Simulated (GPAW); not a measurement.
GPAW 25.7.0, DFT, PBE, plane waves, PAW datasets of gpaw-data 1.0.1: LiC, atoms displaced (from the phase in space group 71, mp-1378), 4 atoms. Basis and mesh were picked for this test and aren't claimed converged.

| Quantity | Result |
|---|---|
| cell | 4.01, 4.01, 4.01 Å; 126.8, 106.5, 96.7° |
| distance to the nearest atom | 1.34 to 2.16 Å |
| task | scf |
| mode.name | pw |
| mode.ecut | 500 eV |
| xc | PBE |
| k mesh | 4×6×6 |
| kpts.gamma | true |
| occupations.name | fermi-dirac |
| occupations.width | 0.02 eV |
| convergence.density (electrons an electron) | 1e-05 |
| maxiter | 150 |
| parallel.kpt | 2 |
| parallel.band | 1 |
| parallel.domain | 1 |
| parallel.sl_auto | false |
| parallel.augment_grids | true |
| eigensolver.name | dav (default) |
| eigensolver.niter | 2 (default) |
| mixer.backend | pulay (default) |
| mixer.method | separate (default) |
| mixer.beta | 0.05 (default) |
| mixer.nmaxold | 5 (default) |
| mixer.weight | 50 (default) |
| convergence.eigenstates (eV² an electron) | 4e-08 (default) |
| convergence.energy (eV an electron) | 0.0005 (default) |
| k-points after symmetry (base settings) | 76 |
| bands (base settings) | 10 |
| electrons (base settings) | 10 |
| plane waves (base settings) | 1180 |
| coarse grid (base settings) | 21*21*21 |
| symmetry operations (base settings) | 1 |

One run each. The counts of a restarted run leave out the earlier run.

All on 2 ranks. The settings tried:
- start = density, basis = not set
- start = atoms (default), basis = not set
- start = atoms (default), basis = dzp
- start = all, basis = not set
- start = atoms (default), basis = sz(dzp)

### Question
Predict which of these converge in the fewest SCF iterations.

### Answer
Fewest SCF iterations: start = all, basis = not set (14). Most among those that reach the base run's result: start = atoms (default), basis = dzp (31). All converged.

```tsv
setting	SCF iterations	end
start = all, basis = not set	14	converged
start = atoms (default), basis = not set	22	converged
start = density, basis = not set	22	converged
start = atoms (default), basis = sz(dzp)	26	converged
start = atoms (default), basis = dzp	31	converged
```
